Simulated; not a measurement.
## Zr2NF2 monolayer: phonons and vibrational spectra

Aim: the phonons of Zr2NF2 monolayer at a cell relaxed beforehand at this level. After the zone centre comes a 6×6×1 q mesh on a 12×12×1 k mesh.

Program: an electronic-structure code. Level of theory: DFT PBE, scalar-relativistic, plane waves, PAW; PAW set soft_1. Results are calculated unless marked as measured.

**1. The starting structure**

The cell holds 5 atoms: 1 N, 2 Zr and 2 F. Its edges and angles: a = 3.300 Å, b = 3.300 Å, c = 33.200 Å, α = 90.0°, β = 90.0°, γ = 120.0°. Vacuum lies along c.

As a file:

```
N Zr F
1.0
     3.29967    0.00000    0.00000
    -1.64983    2.85760    0.00000
     0.00000    0.00000   33.20000
N Zr F
1 2 2
Direct
  0.00000 0.00000 0.30120
  0.33333 0.66667 0.33614
  0.66667 0.33333 0.26627
  0.66667 0.33333 0.37609
  0.33333 0.66667 0.22632
```

**2. Linear response at the zone centre**

The cell comes from relaxations at this level that are not shown. The zone centre comes first: it holds the modes that light can see, as far as symmetry allows. No field response is asked, since the mesh shows no gap.

File input.yaml:

```yaml
crystal:
  lattice:
    - [3.2996674102, 0.0, 0.0]
    - [-1.6498337051, 2.8575958013, 0.0]
    - [0.0, 0.0, 33.2]
  atoms:
    - { symbol: "N", position: [0.0, 0.0, 0.3012048193] }
    - { symbol: Zr, position: [0.3333333333, 0.6666666667, 0.336144267] }
    - { symbol: Zr, position: [0.6666666667, 0.3333333333, 0.2662653715] }
    - { symbol: F, position: [0.6666666667, 0.3333333333, 0.3760916039] }
    - { symbol: F, position: [0.3333333333, 0.6666666667, 0.2263180347] }
  periodic: [true, true, false]
kpoints:
  mp_grid: { grid: [12, 12, 1] }
hamiltonian:
  xc: pbe
  pseudopotentials: { kind: paw, paw: { folder: soft_1 } }
scf:
  occupations: { method: methfessel_paxton, width: 0.2 }
output:
  eigenvalues: true
phonons:
  method: dfpt
```

Started as:

```console
dft run input.yaml --threads 4 --pin off --max-ram 16384MiB --backend cpu --events-out ev --progress --plain --runs-dir out
```

Numbers of over 12 decimals in the logs are rounded to 6 here.

Output:

```text
Warning: crystal.symmetry: narrowed to the stabiliser of the run's FFT grids — unitary ops 12 → 6. A phonons.method: dfpt run fills in the rows of the dynamical matrix that it does not solve by its symmetry operations, which is exact only for operations that map its FFT grids onto themselves: filled in by any other, the frequencies could depend on the order in which like atoms are typed, or, by more than the grids' own error, on where the crystal sits among the grids' points. Excluded: 6 operations. The run can therefore solve more perturbations, solve them on more k-points, or both, and cost more. [rest of the remark cut]
Engine: dft, aarch64-unknown-linux-gnu
Pseudopotentials: kind: paw
Pseudopotential: N, paw, valence charge 5, recommended cutoff 420 eV (normal), soft_1/N.paw
Pseudopotential: Zr, paw, valence charge 12, recommended cutoff 420 eV (normal), soft_1/Zr.paw
Pseudopotential: F, paw, valence charge 7, recommended cutoff 420 eV (normal), soft_1/F.paw
Functional definition: PBE
  parameter kappa = 0.804
  parameter beta = 0.066725
  exchange = pbe_x(kappa = kappa, mu = beta*pi^2/3)
  correlation = pbe_c(beta = beta)
Crystal: 5 atoms, lattice volume = 313.047 Å³
Basis set: ecut = 420 eV, 6243 PW (Γ), exchange–correlation on 48×48×450 points (8 copies of the dense FFT grid, shifted against one another)
Bands: 27, of which v1, the nominal top of the filled ones, is band 22 counted from 1 (21 counted from 0)
Symmetry: 12 space group operations
k-points: 43 of 144 (irreducible under 2 space group operations, time reversal used)
Non-local potential: N, projectors of the file, l = 0: 2, l = 1: 2, l = 2: 1
Non-local potential: Zr, projectors of the file, l = 0: 3, l = 1: 2, l = 2: 2, l = 3: 1
Non-local potential: F, projectors of the file, l = 0: 2, l = 1: 2, l = 2: 1
PAW form: soft (Blöchl's): semilocal exchange-correlation on the pseudo side does not see the compensation charge
PAW one-centre angular grid: N, 110 points (default); XC on 64 Gauss nodes
PAW one-centre angular grid: Zr, 590 points (default); XC on 64 Gauss nodes
PAW one-centre angular grid: F, 110 points (default); XC on 64 Gauss nodes
Initial density: superposition of atomic densities (neutral atoms: chi_scale 0, normalization atom)
Initial wavefunctions: pseudopotential atomic-orbital guess
Functional: x = pbe(κ = 0.804, μ = 0.219515), c = pbe(β = 0.066725)
SCF iter   1: F=—  HF=-10379.375153 eV  |F-HF|=—  |Δ(HF+E_count)|=         —  Δρ=5.65e-2  dr2=1.57e1  ethr=3.10e-3  ⟨swp⟩=11.1  Hψ=8510  notcnv=0
preconditioner: auto → LDOS  [metal: Δε(μ)=0.092 eV  Ē_g=10.220 eV  σ=0.200 eV  W_gap=0.36  n_scr=20 (ndim 8)  ℏωp=10.1 eV  f_vac=0.759  D(μ)=1.81/eV (n_scr^D=10)  β→1.0]
SCF iter   2: F=—  HF=-10377.684100 eV  |F-HF|=—  |Δ(HF+E_count)|=    1.69e0  S|Δr|=    0.00e0  Δρ=6.42e-2  dr2=1.08e1  ethr=3.10e-3  ⟨swp⟩=6.3  Hψ=4173  notcnv=0  defer=34
SCF iter   3: F=—  HF=-10375.288581 eV  |F-HF|=—  |Δ(HF+E_count)|=    2.40e0  S|Δr|=    0.00e0  Δρ=7.03e-3  dr2=2.66e-1  ethr=3.10e-3  ⟨swp⟩=5.4  Hψ=4018  notcnv=0  defer=31
SCF iter   4: F=—  HF=-10375.238215 eV  |F-HF|=—  |Δ(HF+E_count)|=   5.04e-2  S|Δr|=    0.00e0  Δρ=2.86e-3  dr2=1.84e-2  ethr=6.18e-4  ⟨swp⟩=3.4  Hψ=2822  notcnv=0  defer=31
SCF iter   5: F=—  HF=-10375.236386 eV  |F-HF|=—  |Δ(HF+E_count)|=   1.83e-3  S|Δr|=    0.00e0  Δρ=6.98e-4  dr2=1.45e-3  ethr=4.27e-5  ⟨swp⟩=3.1  Hψ=2417  notcnv=0  defer=31
SCF iter   6: F=—  HF=-10375.236649 eV  |F-HF|=—  |Δ(HF+E_count)|=   2.63e-4  S|Δr|=    0.00e0  Δρ=1.84e-4  dr2=1.34e-4  ethr=3.37e-6  ⟨swp⟩=3.4  Hψ=2215  notcnv=0  defer=31
SCF iter   7: F=—  HF=-10375.236688 eV  |F-HF|=—  |Δ(HF+E_count)|=   3.91e-5  S|Δr|=    0.00e0  Δρ=5.55e-5  dr2=1.03e-5  ethr=3.12e-7  ⟨swp⟩=3.9  Hψ=2793  notcnv=0  defer=31
SCF iter   8: F=—  HF=-10375.236700 eV  |F-HF|=—  |Δ(HF+E_count)|=   1.22e-5  S|Δr|=    0.00e0  Δρ=1.32e-5  dr2=5.71e-7  ethr=2.40e-8  ⟨swp⟩=3.5  Hψ=2675  notcnv=0  defer=31
SCF iter   9: F=—  HF=-10375.236531 eV  |F-HF|=—  |Δ(HF+E_count)|=   1.69e-4  S|Δr|=    0.00e0  Δρ=2.27e-6  dr2=1.29e-8  ethr=1.33e-9  ⟨swp⟩=3.6  Hψ=2628  notcnv=0  defer=31
SCF iter  10: F=—  HF=-10375.236531 eV  |F-HF|=—  |Δ(HF+E_count)|=   2.64e-8  S|Δr|=    0.00e0  Δρ=6.02e-7  dr2=6.89e-10  ethr=3.00e-11  ⟨swp⟩=3.6  Hψ=2663  notcnv=0  defer=31
SCF iter  11: F=—  HF=-10375.236531 eV  |F-HF|=—  |Δ(HF+E_count)|=   1.50e-8  S|Δr|=    0.00e0  Δρ=1.55e-7  dr2=7.18e-11  ethr=1.60e-12  ⟨swp⟩=3.7  Hψ=2837  notcnv=0  defer=31
SCF iter  12: F=-10375.236531 eV  HF=-10375.236531 eV  |F-HF|=4.91e-11  |Δ(HF+E_count)|=  1.13e-10  S|Δr|=    0.00e0  Δρ=3.32e-8  dr2=1.93e-12  ethr=1.00e-12  ⟨swp⟩=21.9  Hψ=12100  notcnv=0
SCF 1 converged in 12 iterations: F = -10375.236531 eV  dr2 = 1.93e-12
  greatest PAW one-centre occupation: 0.997 electrons in one spin orbital (limit 2), on the Zr atom at site 2 (counted from 0), in its partial waves of l = 0
DFPT response loops at Γ: preconditioner auto → none (partly filled bands, converged f_vac=0.775); β = 0.50; Broyden in place of MSR1
SCF converged after 12 iterations
Stability not checked: this state was not tested for a lower state beside it, because cold or Methfessel-Paxton smearing, or corrected tetrahedra, fill the levels in a way that the test cannot read (fill_not_monotonic; see scf.lower_state_search)
Free energy (F): -10375.236531 eV
Harris-Foulkes:  -10375.236531 eV  (|F-HF|=4.91e-11)
Internal energy: -10375.231115 eV  (E = F + TS)
E sigma→0 (E₀):  -10375.235177 eV
Entropy (-TS):   -0.005416 eV (-1.083 meV/atom)
Fermi energy:    -3.581725 eV
--- Per-component energies (eV) ---
  E_band       = -952.608194
  E_kinetic    = 1162.719356
  E_local      = -114449.935607  (includes V_loc(G=0)·N_el)
  E_nonlocal   = 358.126965
  E_hartree    = 56486.804207
  E_xc         = -526.165036
  E_vxc        = -642.973392  (∫ρ·V_xc dr)
  E_paw        = -6465.349089  (= ΣΔE_a)
  E_vpaw       = -354.156057  (= ΣTr[D̂ρ^β])
  E_aug_tail   = 0.002199  (compensation charges beyond the density's cutoff)
  E_ewald      = 53058.565890
  E_smearing   = -0.005416  (= −TS)
  E_closure    = 0.000000  (closes the sum)
  Σ components = -10375.236531   (vs F -10375.236531, Δ=0.00e0)
--- Band table (eV; the first three rows and the last of 43) ---
  k-point 0: bands = [... 18 lower, -8.9374, -8.9374, -4.1660, -4.1660, -3.2776, -2.4232, -2.3744, -1.3285, ... 1 higher]
  k-point 1: bands = [... 18 lower, -9.0556, -8.9602, -4.4185, -4.0281, -3.2913, -2.1999, -2.1248, -1.7840, ... 1 higher]
  k-point 2: bands = [... 18 lower, -9.1641, -8.9996, -4.9296, -3.6336, -3.3014, -2.1027, -1.8293, -1.5337, ... 1 higher]
  k-point 42: bands = [... 18 lower, -9.3157, -8.9491, -4.6704, -4.2997, -1.8090, -1.4257, -1.2792, -0.3884, ... 1 higher]
--- Phonons (Γ-DFPT): 10 representative perturbations + reference, on 43 of 144 k-points (Σ response iterations 50) ---
  ASR residual: 2.561e-5 → 0.000e0 eV/Å²; symmetrization residual: 5.748e-6 eV/Å²
  The last average, over the group as it would stand without the narrowing to the FFT grids, took up to 3.006e-6 eV/Å² of the zone centre's force constants
  ASR residual per site (eV/Å²): 2.56e-5 5.32e-6 1.01e-5 1.38e-5 1.22e-5
  Γ frequencies (cm⁻¹): 0.00 0.00 0.00 156.27 156.27 232.01 235.96 235.96 240.11 240.11 388.49 424.23 484.02 602.54 602.54
  non-analytic LO–TO correction: not included (Born effective charges unavailable; polar crystals: no LO–TO splitting at Γ)
```

It took 1.7 min on 4 threads of Arm Neoverse V2, shared host; peak memory 1.6 GiB.

Numbers from this step:

```
gap on the k-mesh                                       : 0 eV
sum-rule residual before enforcement                    : 2.56e-5 eV/Å²
point group                                             : -3m
area per atom                                           : 1.886 Å²
highest optical mode at the zone centre (no LO-TO term) : 602.5 cm⁻¹
lowest optical zone-centre mode                         : 156.3 cm⁻¹
```

Patterns of degenerate modes are one choice out of their space. The modes at Γ (shares of kinetic energy by element, %):

```tsv
mode	frequency (cm⁻¹)	symmetry	N %	Zr %	F %
1	0.0	acoustic	6	78	16
2	0.0	acoustic	6	78	16
3	0.0	acoustic	6	78	16
4	156.3	Eg	0	76	24
5	156.3	Eg	0	76	24
6	232.0	A1g	0	65	35
7	236.0	Eg	0	24	76
8	236.0	Eg	0	24	76
9	240.1	Eu	1	15	84
10	240.1	Eu	1	15	84
11	388.5	A2u	9	10	80
12	424.2	A1g	0	35	65
13	484.0	A2u	85	12	4
14	602.5	Eu	93	7	0
15	602.5	Eu	93	7	0
```

Displacements in mode 5 (156.3 cm⁻¹), the largest set to 1:
```
N1   0.00  0.00  0.00
Zr2  0.40 -0.80  0.00
Zr3 -0.40  0.80  0.00
F4   0.49 -1.00  0.00
F5  -0.49  1.00  0.00
```

Displacements in mode 15 (602.5 cm⁻¹), the largest set to 1:
```
N1   1.00  0.00  0.00
Zr2 -0.08  0.00  0.00
Zr3 -0.08  0.00  0.00
F4   0.00  0.00  0.00
F5   0.00  0.00  0.00
```

Before it was imposed, the acoustic sum rule was missed by 2.6e-5 eV/Å². Small misses are needed for a sound result but don't prove that mesh and cutoff are converged. The lowest optical mode is real, 156 cm⁻¹.

**3. The dispersion**

Stability and thermal properties need the whole zone. Linear response on a 6×6×1 q mesh gives force constants as far as a supercell of that size would.

input.yaml, as its differences from that of step 2:

```diff
@@ -23 +23,10 @@
   method: dfpt
+  qmesh: [6, 6, 1]
+  temperatures: { t_max: 1000, t_step: 50 }
+  qpath:
+    path:
+      - [0.0, 0.0, 0.0]
+      - [0.5, 0.0, 0.0]
+      - [0.33333333, 0.33333333, 0.0]
+      - [0.0, 0.0, 0.0]
+    npoints: 10
```

Output:

```text
[...]
Crystal: 5 atoms, lattice volume = 313.047 Å³
Basis set: ecut = 420 eV, 6243 PW (Γ), exchange–correlation on 48×48×450 points (8 copies of the dense FFT grid, shifted against one another)
Bands: 27, of which v1, the nominal top of the filled ones, is band 22 counted from 1 (21 counted from 0)
Symmetry: 12 space group operations
k-points: 19 of 144 (irreducible under 6 space group operations, time reversal used)
[...]
SCF iter   1: F=—  HF=-10379.375532 eV  |F-HF|=—  |Δ(HF+E_count)|=         —  Δρ=5.65e-2  dr2=1.57e1  ethr=3.10e-3  ⟨swp⟩=11.4  Hψ=3774  notcnv=0
[...]
SCF iter  12: F=-10375.236531 eV  HF=-10375.236531 eV  |F-HF|=2.00e-11  |Δ(HF+E_count)|=  1.73e-10  S|Δr|=    0.00e0  Δρ=3.06e-8  dr2=1.47e-12  ethr=1.00e-12  ⟨swp⟩=21.5  Hψ=5245  notcnv=0
SCF 1 converged in 12 iterations: F = -10375.236531 eV  dr2 = 1.47e-12
[...]
phonons: the bands overlap, so this run is a metal and interpolates without the dipole-dipole term. If the crystal is really an insulator or semiconductor, its LO-TO splitting is missing
NSCF: frozen V_eff on 19 k-points
[...]
DFPT response loops at q = (0, 0, 0) (fractional): preconditioner auto → none (partly filled bands, converged f_vac=0.775); β = 0.50; Broyden in place of MSR1
[...]
SCF converged after 12 iterations
[...]
Free energy (F): -10375.236531 eV
[...]
Internal energy: -10375.231115 eV  (E = F + TS)
E sigma→0 (E₀):  -10375.235177 eV
Entropy (-TS):   -0.005416 eV (-1.083 meV/atom)
Fermi energy:    -3.581725 eV
[...]
--- Band table (eV; the first three rows and the last of 19) ---
  k-point 0: bands = [... 18 lower, -8.9373, -8.9373, -4.1660, -4.1660, -3.2776, -2.4232, -2.3744, -1.3285, ... 1 higher]
  k-point 1: bands = [... 18 lower, -9.0556, -8.9602, -4.4185, -4.0281, -3.2913, -2.1999, -2.1248, -1.7840, ... 1 higher]
  k-point 2: bands = [... 18 lower, -9.1641, -8.9996, -4.9296, -3.6336, -3.3014, -2.1027, -1.8293, -1.5337, ... 1 higher]
  k-point 18: bands = [... 18 lower, -9.3760, -8.9459, -3.7608, -3.6399, -3.6399, -1.3621, -0.8137, -0.8137, ... 1 higher]
--- Phonons (Γ-DFPT): 10 representative perturbations + reference (Σ response iterations 47) ---
  ASR residual: 5.147e-5 → 0.000e0 eV/Å²; symmetrization residual: 4.198e-6 eV/Å²
[...]
ASR residual per site (eV/Å²): 5.15e-5 1.41e-5 1.27e-5 3.79e-5 3.27e-5
[...]
--- Phonons (arbitrary-q DFPT): 7 irreducible q on the 6×6×1 mesh ---
  q = [0.0000, 0.0000, 0.0000] (star 1, of the zone-centre solve; hermiticity 3.53e-7, symmetrization 1.88e-13, taken by the last average 4.07e-8): -0.00 -0.00 0.00 156.27 156.27 232.01 235.96 235.96 240.11 240.11 388.49 424.23 484.02 602.54 602.54
  q = [0.0000, 0.1667, 0.0000] (star 6, 15 solved perturbations on 78 of 144 k-point pairs; hermiticity 3.61e-7, symmetrization 7.61e-11, taken by the last average 3.83e-7): 40.36 64.79 105.55 154.85 157.78 219.87 238.14 238.78 241.06 250.13 373.01 379.93 482.88 593.27 598.13
[...]
q = [0.1667, 0.1667, 0.0000] (star 6, 10 solved perturbations in 1110 linear systems a pass and spin channel, the states on 144 of 144 k-point pairs; hermiticity 2.20e-7, symmetrization 1.29e-10, taken by the last average 3.01e-7): 88.34 105.48 145.71 160.96 171.71 219.09 234.21 234.29 237.07 261.02 352.53 358.59 481.51 578.90 600.18
[...]
sum rule: each row above includes the acoustic sum rule's correction from the zone centre's row sums; it moved no ω² by more than (1.00 cm⁻¹)²
  mesh force constants: q→R imaginary residual 2.11e-18; ASR residual 5.147e-5 → 0.000e0 eV/Å²; symmetrization residual 1.954e-14 eV/Å²
  interpolated dispersion: 31 rows × 15 modes
  density of states and harmonic sums: on the 24×24×1 q-mesh, interpolated from the force constants of a 6×6×1 supercell (no non-analytic term)
  largest difference from the sums on the solved wave vectors: F 2.32e-2 eV, S 2.81e-5 and C_V 4.94e-6 eV/K
  zero-point energy: 0.257560 eV/cell   skipped modes (ω ≤ 0): 5, of them read as no rigid motion or as one in doubt: 2 (2.083e-2 modes/cell left out, lowest -12.19 cm⁻¹)   left out of the sums: 1.74e-3 of the cell's modes: C_V's classical limit lies that fraction below 3 k_B per atom; for a crystal, a wire or a layer, F and S can be off by more, and a phonons.interpolated_qmesh denser along its periods is the remedy for the sampling
```

Wall time 24 min (4 threads); peak memory 2.9 GiB; 1.6 h of CPU time.

Numbers from this step:

| Quantity | Value |
| --- | --- |
| sum-rule residual before enforcement | 5.15e-5 eV/Å² |
| lowest frequency on the path | -12.40 cm⁻¹ |
| highest frequency on the path or at a solved wavevector | 602.5 cm⁻¹ |
| lowest mode on the q mesh (acoustic modes at Γ apart) | 40.36 cm⁻¹ |

(Continued in part 2 of 2.)

[Logs are printed without paths, hosts, clocks, repeated set-up lines and the standing remarks that a program may print on its own settings, such as how far it seeks lower states.]

[Hosts, paths, dates, database ids (printed as entryN), source tags and the programs' standing remarks are cut or masked in the printed files.]
